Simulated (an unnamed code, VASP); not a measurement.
# Cross-check of Si2HF (H-SiSi-F chair, 1 layer) between VASP and the unnamed code, part 2 of 2

Wanted: the spread between two codes on one cell, functional and k mesh. Of the first pair: The structure shown is the start of the unnamed-code relaxation below; VASP solves that cell, so the two are compared at the walk's first step.

VASP 6.6.1 and the unnamed code.

So far: Set-up; the unnamed code: relaxation, PBE.

### 3. VASP: single point, PBE, start cell, pair 1

Level of this step: PBE; plane waves and PAW (F, Si, H) (VASP).

The same cell, functional, mesh and smearing now go to VASP, with its own data sets.

Lines of VASP's logs that name or quote its potential files are left out.

INCAR reads:

```
SYSTEM = Si2HF
PREC = Accurate
ENCUT = 520
EDIFF = 1E-06
NELM = 120
ISMEAR = -1
SIGMA = 0.05
LREAL = .FALSE.
ALGO = Normal
GGA = PE
NBANDS = 14
LORBIT = 11
LWAVE = .FALSE.
LCHARG = .FALSE.
ISIF = 2
LDIPOL = .TRUE.
IDIPOL = 3
DIPOL = 0.5 0.5 0.503
LVHAR = .TRUE.
LASPH = .TRUE.
GGA_COMPAT = .FALSE.
EFERMI = MIDGAP
NELMDL = -8
```

POSCAR reads:

```
Si2HF
1.0
    3.6630000000      0.0000000000      0.0000000000
   -1.8315000000      3.1722510000      0.0000000000
    0.0000000000      0.0000000000     20.8400000000
F Si H
1 2 1
Direct
    0.6666666667      0.3333333333      0.4078694818
    0.6666666667      0.3333333333      0.4884836852
    0.3333333333      0.6666666667      0.5239923225
    0.3333333333      0.6666666667      0.5921305182
```

KPOINTS reads:

```
Automatic mesh
0
Gamma
12 12 1
0 0 0
```

Potentials, in the order of the species: F, Si and H (PBE family, release 64).

Started as:

```console
mpirun -np 1 vasp_std
```

Numbers of over 12 decimals in the logs are rounded to 6 here.

What it wrote:

```text
[banner, memory and clock lines left out]
running    1 mpi-ranks, on    1 nodes
 distrk:  each k-point on    1 cores,    1 groups
 distr:  one band on    1 cores,    1 groups

 POSCAR found type information on POSCAR F SiH
 POSCAR found :  3 types and       4 ions
 LDA part: xc-table for (Slater+PW92), standard interpolation
 POSCAR, INCAR and KPOINTS ok, starting setup
 FFT: planning ... GRIDC
 FFT: planning ... GRID_SOFT
 FFT: planning ... GRID
 WAVECAR not read
 entering main loop
       N       E                     dE             d eps       ncg     rms          rms(c)
DAV:   1     0.128471013320E+03    0.12847E+03   -0.52828E+03   540   0.807E+02
DAV:   2    -0.381809873522E+01   -0.13229E+03   -0.12163E+03   896   0.178E+02
DAV:   3    -0.198492345642E+02   -0.16031E+02   -0.15875E+02   694   0.799E+01
DAV:   4    -0.201411031261E+02   -0.29187E+00   -0.29141E+00   724   0.125E+01
DAV:   5    -0.201465250694E+02   -0.54219E-02   -0.54213E-02   724   0.170E+00
DAV:   6    -0.201466996799E+02   -0.17461E-03   -0.17461E-03   794   0.271E-01
DAV:   7    -0.201467029049E+02   -0.32251E-05   -0.32254E-05   758   0.302E-02
DAV:   8    -0.201467030344E+02   -0.12948E-06   -0.12894E-06   622   0.513E-03    0.867E+00
DAV:   9    -0.191986297739E+02    0.94807E+00   -0.24916E+00   748   0.152E+01    0.497E+00
DAV:  10    -0.190333976333E+02    0.16523E+00   -0.27478E-01   730   0.469E+00    0.214E+00
DAV:  11    -0.189856747409E+02    0.47723E-01   -0.10416E-01   676   0.224E+00    0.427E-01
DAV:  12    -0.189822790674E+02    0.33957E-02   -0.85149E-03   796   0.107E+00    0.201E-01
DAV:  13    -0.189817614465E+02    0.51762E-03   -0.22543E-03   700   0.394E-01    0.812E-02
DAV:  14    -0.189814782153E+02    0.28323E-03   -0.40395E-04   764   0.150E-01    0.555E-02
[...]
DAV:  19    -0.189823146150E+02   -0.13321E-03   -0.99602E-06   568   0.147E-02    0.445E-03
DAV:  20    -0.189823397392E+02   -0.25124E-04   -0.89072E-07   568   0.640E-03    0.330E-03
DAV:  21    -0.189823960140E+02   -0.56275E-04   -0.41147E-06   580   0.953E-03    0.212E-03
DAV:  22    -0.189824008480E+02   -0.48340E-05   -0.13349E-07   536   0.234E-03    0.146E-03
DAV:  23    -0.189824105852E+02   -0.97372E-05   -0.39533E-07   486   0.312E-03    0.514E-04
DAV:  24    -0.189824119175E+02   -0.13322E-05   -0.51033E-08   506   0.108E-03    0.558E-04
DAV:  25    -0.189824131875E+02   -0.12701E-05   -0.23857E-08   464   0.119E-03    0.235E-04
DAV:  26    -0.189824134612E+02   -0.27368E-06   -0.55329E-09   506   0.461E-04
   1 F= -.18982413E+02 E0= -.18982413E+02  d E =-.814379E-08
```

OUTCAR, selected parts (step 3):

```text
ion  position               nearest neighbor table
   1  0.667  0.333  0.408-   2 1.68
   2  0.667  0.333  0.488-   1 1.68   3 2.24   3 2.24   3 2.24
   3  0.333  0.667  0.524-   4 1.42   2 2.24   2 2.24   2 2.24
   4  0.333  0.667  0.592-   3 1.42

  LATTYP: Found a hexagonal cell.
 ALAT       =     3.6630000000
 C/A-ratio  =     5.6893256893

 Subroutine GETGRP returns: Found  6 space group operations
 (whereof  6 operations were pure point group operations)

The static configuration has the point symmetry C_3v.

 Found     19 irreducible k-points:

   k-points           NKPTS =     19   k-points in BZ     NKDIM =     19   number of bands    NBANDS=     14

   dimension x,y,z NGX =    28 NGY =   28 NGZ =  160
   dimension x,y,z NGXF=    56 NGYF=   56 NGZF=  320

   ENCUT  =  520.0 eV  38.22 Ry    6.18 a.u.   6.81  6.81 38.75*2*pi/ulx,y,z

   NELECT =      16.0000    total number of electrons

 k-points in reciprocal lattice and weights: Automatic mesh
   0.00000000  0.00000000  0.00000000       0.007
   0.08333333  0.00000000  0.00000000       0.042
   0.16666667  0.00000000  0.00000000       0.042
   0.25000000 -0.00000000  0.00000000       0.042
   0.33333333  0.00000000  0.00000000       0.042
   0.41666667 -0.00000000  0.00000000       0.042
   0.50000000 -0.00000000  0.00000000       0.021
   0.08333333  0.08333333  0.00000000       0.042
   0.16666667  0.08333333  0.00000000       0.083
[...]
0.33333333  0.25000000  0.00000000       0.083
   0.33333333  0.33333333  0.00000000       0.014

 dipolmoment           0.000000      0.000000     -0.183851 electrons x Angstroem

 average (electrostatic) potential at core
       1 -83.2890       2 -92.7833       3 -92.0083       4 -40.8209

 E-fermi :  -2.7979

 k-point     1 :       0.0000    0.0000    0.0000
  band No.  band energies     occupation
    ...
      4      -8.1504      2.00000
      5      -7.8960      2.00000
      6      -7.8960      2.00000
      7      -3.5792      2.00000
      8      -3.5792      2.00000
      9      -2.0537      0.00000
     10       0.1890      0.00000
     11       0.3507      0.00000
     12       0.3507      0.00000
     13       1.3908      0.00000
    ...

 k-point     2 :       0.0833    0.0000    0.0000
  band No.  band energies     occupation
    ...
      4      -8.1948      2.00000
      5      -7.9096      2.00000
      6      -7.8885      2.00000
      7      -4.2251      2.00000
      8      -3.7561      2.00000
      9      -1.7738      0.00000
     10       0.1343      0.00000
     11       0.4850      0.00000
     12       0.7005      0.00000
     13       1.5422      0.00000
    ...

 k-point     3 :       0.1667    0.0000    0.0000
  band No.  band energies     occupation
    ...
      4      -8.3189      2.00000
      5      -7.9470      2.00000
      6      -7.8893      2.00000
      7      -5.3540      2.00000
      8      -4.1426      2.00000
      9      -1.5031      0.00000
     10      -0.0931      0.00000
     11       0.8262      0.00000
     12       1.5890      0.00000
     13       1.8886      0.00000
    ...

  Total        4.9200629      4.9200627      0.4848158     -0.0000000     -0.0000000      0.0000000
  in kB       32.5521038     32.5521027      3.2076369     -0.0000000     -0.0000000      0.0000000
  external PRESSURE =      22.7706145 kB  Pullay stress =       0.0000000 kB

  energy-cutoff  :      520.00
  volume of cell :      242.16
      direct lattice vectors                 reciprocal lattice vectors
     3.663000000  0.000000000  0.000000000     0.273000273  0.157616784  0.000000000
    -1.831500000  3.172251000  0.000000000     0.000000000  0.315233568  0.000000000
     0.000000000  0.000000000 20.840000000     0.000000000  0.000000000  0.047984645

 POSITION                                       TOTAL-FORCE (eV/Angst)
 -----------------------------------------------------------------------------------
      1.83150      1.05742      8.50000         0.000000     -0.000000      1.398273
      1.83150      1.05742     10.18000        -0.000000      0.000000     -2.208434
     -0.00000      2.11483     10.92000        -0.000000     -0.000000     -0.795353
     -0.00000      2.11483     12.34000        -0.000000      0.000000      1.605514
 -----------------------------------------------------------------------------------
    total drift:                               -0.000001      0.000001     -0.000106

  FREE ENERGIE OF THE ION-ELECTRON SYSTEM (eV)
  ---------------------------------------------------
  free  energy   TOTEN  =       -18.9824134612 eV

  energy  without entropy=      -18.9824134530  energy(sigma->0) =      -18.98241346

 vacuum level on the upper side and lower side of the slab         0.769         3.632

 total charge
# of ion       s       p       d       tot
------------------------------------------
    1        1.746   4.340   0.000   6.086
    2        0.737   0.968   0.000   1.705
    3        0.757   1.103   0.000   1.860
    4        0.591   0.017   0.000   0.608
--------------------------------------------------
tot          3.831   6.427   0.000  10.258

[... 3 further parts left out ...]
```

### 4. Comparison

Known differences besides the potentials themselves: the cutoff is 420 eV in the unnamed code and 520 eV in VASP. Total energies have different zeros and are not compared.

Forces (eV/Å; atoms numbered as in POSCAR):

| atom | unnamed code x, y, z | VASP x, y, z |
| --- | --- | --- |
| F1 | 0.000, 0.000, 1.552 | 0.000, 0.000, 1.398 |
| Si2 | 0.000, 0.000, -2.368 | 0.000, 0.000, -2.208 |
| Si3 | 0.000, 0.000, -0.804 | 0.000, 0.000, -0.795 |
| H4 | 0.000, 0.000, 1.619 | 0.000, 0.000, 1.606 |

The forces differ by 64 meV/Å r.m.s., which is 7.0 % of the r.m.s. force of 0.915 eV/Å (both taken over all components). Where the cell holds vacuum, a pressure given here is an average over it and none of the material.

### 5. The unnamed code: relaxation, PBE

This run makes the geometry at which the two programs are then compared.

The structure compared here is the end of the unnamed-code relaxation.

This is the run of step 2 again, met here at its other cell.

### 6. VASP: single point, PBE, cell relaxed in part, pair 2

The same cell, functional, mesh and smearing now go to VASP, with its own data sets.

INCAR: that of step 3 with these lines changed.

```diff
@@ -2,3 +2,3 @@
 PREC = Accurate
-ENCUT = 520
+ENCUT = 600
 EDIFF = 1E-06
```

POSCAR reads:

```
Si2HF
1.0
    3.9229406460      0.0000000000      0.0000000000
   -1.9614703230      3.3973662570      0.0000000000
    0.0000000000      0.0000000000     20.8400000000
F Si H
1 2 1
Direct
    0.6666666667      0.3333333333      0.4097910964
    0.6666666667      0.3333333333      0.4876244612
    0.3333333333      0.6666666667      0.5214436621
    0.3333333333      0.6666666667      0.5936167881
```

KPOINTS is that of step 3.

Started as:

```console
mpirun -np 1 vasp_std
```

What it wrote:

```text
[... set-up lines as in an earlier step ...]
 entering main loop
       N       E                     dE             d eps       ncg     rms          rms(c)
DAV:   1     0.123710391855E+03    0.12371E+03   -0.54913E+03   556   0.878E+02
DAV:   2    -0.236759542234E+01   -0.12608E+03   -0.11625E+03   896   0.175E+02
DAV:   3    -0.200685216992E+02   -0.17701E+02   -0.17532E+02   706   0.820E+01
DAV:   4    -0.204234138305E+02   -0.35489E+00   -0.35427E+00   682   0.133E+01
[...]
DAV:  23    -0.193968446180E+02   -0.46397E-05   -0.21873E-07   488   0.237E-03    0.313E-04
DAV:  24    -0.193968464257E+02   -0.18076E-05   -0.50899E-08   524   0.132E-03    0.312E-04
DAV:  25    -0.193968469972E+02   -0.57157E-06   -0.13283E-08   518   0.108E-03
   1 F= -.19396847E+02 E0= -.19396847E+02  d E =-.288136E-08
```

From OUTCAR (step 6):

```text
  Total       -0.0732197     -0.0732197      0.2542555      0.0000000      0.0000000     -0.0000000
  in kB       -0.4223640     -0.4223640      1.4666591      0.0000000      0.0000000     -0.0000000
  external PRESSURE =       0.2073104 kB  Pullay stress =       0.0000000 kB

 POSITION                                       TOTAL-FORCE (eV/Angst)
 -----------------------------------------------------------------------------------
      1.96147      1.13246      8.54005         0.000000     -0.000000     -0.200950
      1.96147      1.13246     10.16209        -0.000000     -0.000000      0.199445
     -0.00000      2.26491     10.86689        -0.000000      0.000000      0.010793
     -0.00000      2.26491     12.37097        -0.000000     -0.000000     -0.009289
 -----------------------------------------------------------------------------------
    total drift:                                0.000000     -0.000001      0.000062

  FREE ENERGIE OF THE ION-ELECTRON SYSTEM (eV)
  ---------------------------------------------------
  free  energy   TOTEN  =       -19.3968469972 eV

  energy  without entropy=      -19.3968469944  energy(sigma->0) =      -19.39684700

[... 1 part as in an earlier step ...]

[... 2 further parts left out ...]
[key lines of the parts left out:]
E-fermi :  -3.0961
```

### 7. Comparison

What differs besides the data sets and the points named for the pairs above, as far as they apply: the cutoff is 420 eV in the unnamed code and 600 eV in VASP; the unnamed code's pressure holds a Pulay correction, VASP's none. Total energies have different zeros and are not compared.

Both answers:

| quantity | unnamed code | VASP | difference |
| --- | --- | --- | --- |
| pressure (GPa) | 0.00 | 0.02 | -0.02 |
| gap on the k mesh (eV) | 1.640 | 1.641 | 0.000 |

Forces (eV/Å; atoms numbered as in POSCAR):

| atom | unnamed code x, y, z | VASP x, y, z |
| --- | --- | --- |
| F1 | 0.000, 0.000, -0.001 | 0.000, 0.000, -0.201 |
| Si2 | 0.000, 0.000, 0.001 | 0.000, 0.000, 0.199 |
| Si3 | 0.000, 0.000, -0.001 | 0.000, 0.000, 0.011 |
| H4 | 0.000, 0.000, 0.002 | 0.000, 0.000, -0.009 |

The forces differ by 81 meV/Å r.m.s., where the r.m.s. force is 0.001 eV/Å in the unnamed code and 0.082 eV/Å in VASP: the atoms lie near their places of rest in the unnamed code, so a percentage would say little (all taken over all components). A gap on the mesh is an upper bound, since the band edges may lie between its points. Where the cell holds vacuum, a pressure given here is an average over it and none of the material.

### 8. Outcome

| Quantity | Value |
| --- | --- |
| r.m.s. force difference (single point, PBE, start cell, pair 1) | 7.0 % of the r.m.s. force |
| r.m.s. force difference (single point, PBE, cell relaxed in part, pair 2) | 81 meV/Å |

**Reading.** The r.m.s. force difference is 81 meV/Å (single point, PBE, cell relaxed in part, pair 2), beyond the 12 meV/Å picked in this series as the mark of a large difference. What causes the difference of the single point, PBE, start cell, pair 1 pair stays open here. What causes the difference of the single point, PBE, cell relaxed in part, pair 2 pair stays open here. Such differences can come from data sets, numerical settings and the points named under the comparisons, not from the functional's error against experiment.

[Lines on the potential files, build, host, timing and source positions are cut from VASP's logs without a mark.]

[Logs are printed without paths, hosts, clocks, repeated set-up lines and the standing remarks that a program may print on its own settings, such as how far it seeks lower states.]

[Hosts, paths, dates, database ids (printed as entryN), source tags and the programs' standing remarks are cut or masked in the printed files.]

[VASP runs that did not converge can be left out without a line of their own.]
